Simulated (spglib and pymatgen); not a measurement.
**NdGa6: a form to analyse**

Given:

```yaml
crystal:
  lattice:
    - [6.00844, 0.00000, 0.00000]
    - [0.00000, 6.00844, 0.00000]
    - [0.00000, 0.00000, 7.61618]
  atoms:
    - { symbol: Nd, position: [0.50000, 0.00000, 0.00000] }
    - { symbol: Nd, position: [0.00000, 0.50000, 0.00000] }
    - { symbol: Ga, position: [0.50000, 0.50000, 0.16009] }
    - { symbol: Ga, position: [0.50000, 0.50000, 0.83991] }
    - { symbol: Ga, position: [0.00000, 0.00000, 0.83991] }
    - { symbol: Ga, position: [0.00000, 0.00000, 0.16009] }
    - { symbol: Ga, position: [0.79068, 0.70932, 0.34444] }
    - { symbol: Ga, position: [0.29068, 0.79068, 0.34444] }
    - { symbol: Ga, position: [0.20932, 0.29068, 0.34444] }
    - { symbol: Ga, position: [0.70932, 0.20932, 0.34444] }
    - { symbol: Ga, position: [0.79068, 0.29068, 0.65556] }
    - { symbol: Ga, position: [0.29068, 0.20932, 0.65556] }
    - { symbol: Ga, position: [0.20932, 0.70932, 0.65556] }
    - { symbol: Ga, position: [0.70932, 0.79068, 0.65556] }
```

Problem. What is the symmetry of this crystal? Give space group, standard cell and sites.

Solution. Tetragonal, point group 4/mmm, Pearson symbol tP14; the primitive cell holds 14 atoms. Sites, in one of the equivalent choices of origin:

Space group P4/nbm, origin choice 1 (No. 125); a = 6.0084 Å, b = 6.0084 Å, c = 7.6162 Å, α = 90.00°, β = 90.00°, γ = 90.00°

| atom | site | symmetry | x | y | z |
|---|---|---|---|---|---|
| Nd | 2c | -42m | 0.0000 | 0.5000 | 0.0000 |
| Ga | 4g | 4.. | 0.0000 | 0.0000 | 0.1601 |
| Ga | 8m | ..m | 0.2093 | 0.2907 | 0.3444 |

The structure is the DFT-relaxed one (GGA, GGA+U or r2SCAN) of Materials Project entry mp-1104008. By spglib and pymatgen, symprec 0.01 Å.
